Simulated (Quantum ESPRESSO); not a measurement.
**Electric field gradients in Ca₄Se₃S (changed cell)**

```yaml
crystal:
  lattice:
    - [5.89643, 0.00000, 0.00000]
    - [0.00000, 5.89643, 0.00000]
    - [0.00000, 0.00000, 5.89643]
  atoms:
    - { symbol: Ca, position: [0.00000, 0.00000, 0.00000] }
    - { symbol: S, position: [0.50000, 0.00000, 0.00000] }
    - { symbol: Ca, position: [0.00000, 0.50000, 0.50000] }
    - { symbol: Se, position: [0.50000, 0.50000, 0.50000] }
    - { symbol: Ca, position: [0.50000, 0.00000, 0.50000] }
    - { symbol: Se, position: [0.00000, 0.00000, 0.50000] }
    - { symbol: Ca, position: [0.50000, 0.50000, 0.00000] }
    - { symbol: Se, position: [0.00000, 0.50000, 0.00000] }
```
The cell was made here from a computed Materials Project entry: one of 4 Se replaced by S, cell and atoms relaxed (PBE without dispersion, pw.x of a modified build of Quantum ESPRESSO, symmetry kept). The parent is CaSe in Fm-3m; whether this form has been observed was not checked. The swapped cell is a model, not a known phase. Stability against distortions was not tested.

Computed: field gradients by a PBE PAW density (pw.x of Quantum ESPRESSO, JTH datasets) with the all-electron reconstruction of Petrilli and co-workers, 20 Ha, k-mesh 4×4×4 through Γ.

```tsv
site	site symmetry	Vzz (a.u.)	η_Q	∣C_Q∣ (MHz)
Ca1 (atoms 1, 5, 7)	4/mmm	0.035	0.00	0.34 (⁴³Ca)
S (atom 2)	m-3m	0	–	0 (³³S)
Ca2 (atom 3)	m-3m	0	–	0 (⁴³Ca)
Se (atoms 4, 6, 8)	4/mmm	under 0.02	–	–
```

Quadrupole moments taken as inputs (sizes, barn, from the tables of PySCF and pymatgen): ⁴³Ca 0.0408, ³³S 0.0678.

Convention: |Vzz| is the largest principal value, η_Q = (Vxx − Vyy)/Vzz, |C_Q| = |eQVzz/h|. Cores are frozen. Ca had no test against all-electron runs. The structure is static (0 K, no zero-point motion).
